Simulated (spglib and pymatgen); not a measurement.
Na₂VF₅ structure problem

An unreduced description of a crystal follows.

```xyz
32
Lattice="-3.3443 0.0000 10.3251 -3.3443 5.2589 10.3251 -10.7467 5.2589 10.3251" Properties=species:S:1:pos:R:3 pbc="T T T"
F    -14.8394     8.4128    25.7248
F     -3.7004     1.3796    10.9661
F     -8.6922     5.7834    11.7694
F     -9.3085     6.2782    19.8612
F    -10.3643     6.4491    16.9320
F    -11.1119     3.9885    17.9077
F    -12.4196     6.6180    19.5865
F     -7.4123     2.9646    11.0405
F    -12.7841     8.2440    23.0702
F     -3.4763     3.6488     7.3080
F    -13.1672     9.0786    20.5623
F     -5.2538     3.5504     9.7127
F     -7.6364     5.9543    14.6987
F     -2.0282     0.3351     5.8036
F     -5.1485     3.3248    12.4705
F     -6.9259     3.4232    14.8752
F     -7.5311     6.1799    17.4565
F     -9.0845     4.0090    16.2030
F    -10.7475     5.6146    14.4240
F     -5.8589     6.0526    12.2939
Na    -7.3037     4.4518    12.8990
Na    -2.1369     1.8224     3.9451
Na    -9.3644     7.4000    14.8071
Na    -7.1533     5.1513    19.4327
Na   -12.4950     7.4620    17.5246
Na   -14.1671    10.0294    22.6872
Na    -5.6315     2.5218     7.7365
Na    -7.6923     4.8326     9.6445
V    -10.9297     4.8015    16.1658
V    -12.6019     7.4310    21.3284
V     -7.2285     4.8015    16.1658
V     -5.5563     2.1721    11.0033
```

Q: What is the symmetry of this crystal? Give space group, standard cell and sites.

A: Monoclinic, point group 2/m, Pearson symbol mP32; the primitive cell holds 32 atoms. Sites, in one of the equivalent choices of origin:

Space group P2₁/c (No. 14); a = 7.402 Å, b = 5.259 Å, c = 10.853 Å, α = γ = 90.00°, β = 107.95°

```tsv
atom	site	symmetry	x	y	z
Na	4e	1	0.6531	0.0665	0.3164
Na	4e	1	0.1520	0.0059	0.3684
V	2b	-1	0.5000	0.5000	0.5000
V	2a	-1	0.0000	0.0000	0.0000
F	4e	1	0.5156	0.2621	0.1250
F	4e	1	0.3807	0.2808	0.3579
F	4e	1	0.2509	0.8493	0.0036
F	4e	1	0.0516	0.8454	0.1687
F	4e	1	0.1099	0.3133	0.0742
```

The structure is the DFT-relaxed one (GGA, GGA+U or r2SCAN) of Materials Project entry mp-1120790. Analysis: spglib and pymatgen, 0.01 Å.
